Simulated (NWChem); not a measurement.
System: CH₃BF₂O; SMILES COB(F)F

```xyz
8

B     -0.0223     0.5313     0.0000
F     -0.7026     1.6619     0.0000
F      1.3033     0.6003     0.0000
O     -0.6823    -0.6313     0.0000
C     -0.0353    -1.8818     0.0000
H     -0.3423    -2.4480     0.8920
H     -0.3423    -2.4480    -0.8920
H      1.0603    -1.7784     0.0000
```
Atoms are numbered in this order, from 1.

Computed with NWChem. Geometry: optimised at PBE0/def2-SVP. Total energies compare along this basis series because the functional is fixed.

| level | basis functions | energy (Ha) | highest occupied level (eV) | orbital gap (eV) | dipole (D) |
|---|---|---|---|---|---|
| Hartree-Fock/3-21G | 51 | -336.3905 | -13.21 | 19.26 | 2.87 |
| Hartree-Fock/pcseg-1 | 85 | -338.1191 | -13.49 | [?] | [?] |
| Hartree-Fock/aug-pcseg-1 | 142 | -338.1376 | -13.42 | 14.19 | 2.41 |
| Hartree-Fock/pcseg-2 | 192 | -338.3513 | -13.42 | 15.98 | 2.45 |
| Hartree-Fock/def2-TZVPP | 197 | -338.3674 | -13.40 | 16.54 | 2.42 |

**Question.** What belongs in the gaps?

**Answer.** 
- Hartree-Fock/pcseg-1, orbital gap (eV): 17.81
- Hartree-Fock/pcseg-1, dipole (D): 2.68
